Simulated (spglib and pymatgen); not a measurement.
```yaml
crystal:
  lattice:
    - [3.17915, 1.83548, 5.37746]
    - [-3.17915, 1.83548, 5.37746]
    - [0.00000, -3.67097, 5.37746]
  atoms:
    - { symbol: Sr, position: [0.12474, 0.12474, 0.12474] }
    - { symbol: Sr, position: [0.87526, 0.87526, 0.87526] }
    - { symbol: Mg, position: [0.00000, 0.50000, 0.50000] }
    - { symbol: Mg, position: [0.50000, 0.00000, 0.50000] }
    - { symbol: Mg, position: [0.50000, 0.50000, 0.00000] }
    - { symbol: Mg, position: [0.50000, 0.50000, 0.50000] }
```

**Question.** Write the same structure as an XYZ file.

**Answer.** 
```xyz
6
Lattice="3.1791 1.8355 5.3775 -3.1791 1.8355 5.3775 0.0000 -3.6710 5.3775" Properties=species:S:1:pos:R:3 pbc="T T T"
Sr     0.0000     0.0000     2.0124
Sr     0.0000     0.0000    14.1200
Mg     1.5896     0.9177    10.7549
Mg    -1.5896     0.9177    10.7549
Mg     0.0000     1.8355     5.3775
Mg     0.0000     0.0000     8.0662
```

Structure: Materials Project mp-1094310, relaxed with DFT. (spglib and pymatgen; tolerance 0.01 Å.)
